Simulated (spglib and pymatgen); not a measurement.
Cs₃BiF₆ structure problem

An unreduced description of a crystal follows.

```xyz
10
Lattice="1.6368 5.6144 -4.0682 1.8138 -6.5641 -2.0915 -6.9610 10.1001 -1.3369" Properties=species:S:1:pos:R:3 pbc="T T T"
Bi    -2.0522     3.9599    -3.3458
Cs     2.2466     1.7170    -4.7115
Cs    -3.3833     7.8885    -4.6971
Cs    -0.7212     0.0313    -1.9945
F     -1.6730     3.3818    -1.2027
F     -0.1305     2.9573    -3.9563
F     -3.9739     4.9625    -2.7353
F     -0.9413     5.8916    -3.0213
F     -3.1631     2.0282    -3.6703
F     -2.4314     4.5380    -5.4889
```

Task: What is the symmetry of this crystal? Give space group, standard cell and sites.

Result: Cubic, point group m-3m, Pearson symbol cF40; the primitive cell holds 10 atoms. Sites, in one of the equivalent choices of origin:

Space group Fm-3m (No. 225); a = b = c = 10.0749 Å, α = β = γ = 90.00°

```json
[
 {"atom": "Cs", "site": "8c", "symmetry": "-43m", "x": "0.2500", "y": "0.2500", "z": "0.2500"},
 {"atom": "Cs", "site": "4b", "symmetry": "m-3m", "x": "0.5000", "y": "0.5000", "z": "0.5000"},
 {"atom": "Bi", "site": "4a", "symmetry": "m-3m", "x": "0.0000", "y": "0.0000", "z": "0.0000"},
 {"atom": "F", "site": "24e", "symmetry": "4m.m", "x": "0.0000", "y": "0.0000", "z": "0.2235"}
]
```

The structure is the DFT-relaxed one (GGA, GGA+U or r2SCAN) of Materials Project entry mp-1112606. Worked out with spglib and pymatgen to 0.01 Å.
